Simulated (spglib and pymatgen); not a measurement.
Space group Immm (No. 71); a = 4.1110 Å, b = 8.4007 Å, c = 15.7459 Å, α = β = γ = 90.00°

```json
[
 {"atom": "Tm", "site": "4i", "symmetry": "mm2", "x": "0.0000", "y": "0.0000", "z": "0.2038"},
 {"atom": "Tm", "site": "4g", "symmetry": "m2m", "x": "0.0000", "y": "0.2390", "z": "0.0000"},
 {"atom": "Ni", "site": "8l", "symmetry": "m..", "x": "0.0000", "y": "0.2499", "z": "0.3521"},
 {"atom": "Ge", "site": "4j", "symmetry": "mm2", "x": "0.5000", "y": "0.0000", "z": "0.0772"},
 {"atom": "Ge", "site": "8l", "symmetry": "m..", "x": "0.0000", "y": "0.3416", "z": "0.1968"},
 {"atom": "Ge", "site": "4i", "symmetry": "mm2", "x": "0.0000", "y": "0.0000", "z": "0.4211"}
]
```

Problem. How many optical modes are there at Γ, of which symmetry, and which show in IR and Raman spectra?

Solution. Point group mmm, 16 atoms in the primitive cell, 48 modes. Γ = 8Ag + 3B1g + 5B2g + 8B3g + 2Au + 8B1u + 8B2u + 6B3u. Acoustic: B1u + B2u + B3u. IR active: 7B1u + 7B2u + 5B3u. Raman active: 8Ag + 3B1g + 5B2g + 8B3g. Silent: 2Au. (Labels as in phonopy's character tables, standard setting.)

Problem. State what symmetry allows for the dielectric, piezoelectric and elastic tensors.

Solution. 
| Property | Result |
|---|---|
| Point group | mmm |
| Centre of inversion | yes |
| Chiral (Sohncke) group | no |
| Spontaneous polarisation | forbidden |
| Dielectric tensor | 3 independent; non-zero ε11, ε22, ε33 |
| Piezoelectric tensor | all zero |
| Elastic tensor | 9 independent; non-zero C11, C12, C13, C22, C23, C33, C44, C55, C66 |

(Cartesian frame: a along x, b in the xy plane; Voigt indices.)

Structure: Materials Project mp-1207716, relaxed with DFT. By spglib and pymatgen, symprec 0.01 Å.
